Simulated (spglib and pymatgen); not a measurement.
Space group P-1 (No. 2); a = 5.4932 Å, b = 7.8829 Å, c = 8.7621 Å, α = 88.35°, β = 76.63°, γ = 80.25°

| atom | site | symmetry | x | y | z |
|---|---|---|---|---|---|
| Ca | 1a | -1 | 0.0000 | 0.0000 | 0.0000 |
| H | 2i | 1 | 0.3141 | 0.5285 | 0.1998 |
| H | 2i | 1 | 0.2811 | 0.4747 | 0.6709 |
| H | 2i | 1 | 0.2789 | 0.0305 | 0.3913 |
| S | 2i | 1 | 0.5323 | 0.1783 | 0.7646 |
| S | 2i | 1 | 0.0650 | 0.3377 | 0.2605 |
| O | 2i | 1 | 0.4968 | 0.6335 | 0.2632 |
| O | 2i | 1 | 0.6850 | 0.0988 | 0.6006 |
| O | 2i | 1 | 0.2886 | 0.1177 | 0.8028 |
| O | 2i | 1 | 0.3148 | 0.8708 | 0.1200 |
| O | 2i | 1 | 0.9557 | 0.2426 | 0.1618 |
| O | 2i | 1 | 0.2296 | 0.2415 | 0.3510 |
| O | 2i | 1 | 0.1478 | 0.5483 | 0.6210 |
| O | 2i | 1 | 0.2086 | 0.4627 | 0.1477 |

Primitive lattice vectors (Å):
```
 5.4932   0.0000   0.0000
 1.3355   7.7689   0.0000
 2.0255  -0.0915   8.5243
```

### Question
Compute the reciprocal basis b1, b2, b3 (a_i·b_j = 2π δ_ij).

### Answer
rows in 1/Å:
```
 1.1438  -0.1966  -0.2739
 0.0000   0.8088   0.0087
 0.0000   0.0000   0.7371
```

Zone volume 0.6819 Å⁻³.

### Question
Reduce the Γ-centred 6×5×4 Monkhorst–Pack mesh by symmetry and time reversal: how many points are left?

### Answer
62 of 120.

The structure is the DFT-relaxed one (GGA, GGA+U or r2SCAN) of Materials Project entry mp-1193655. By spglib and pymatgen, symprec 0.01 Å.
